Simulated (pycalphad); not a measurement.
All values are pycalphad results on the COST 507 light-alloy database (1999) (1 atm), not direct measurements. The database dates from 1999; later assessments differ in places, in temperatures and in the compounds included.

Question: How does the equilibrium phase assembly of Al-13.4Zn-1Sn (at.%) change on cooling from 1100 K to 360 K?

Answer: 
```tsv
T (K)	phases above	phases below
880.6	LIQUID	FCC_A1 + LIQUID
545.3	FCC_A1 + LIQUID	FCC_A1 + HCP_ZN + LIQUID
470.6	FCC_A1 + HCP_ZN + LIQUID	BCT_A5 + FCC_A1 + HCP_ZN
```
Changes were sought between steps of 20 K, so a narrower field can be missed.

FCC_A1 is fcc; HCP_ZN is hcp (Zn); BCT_A5 is bct (Sn).
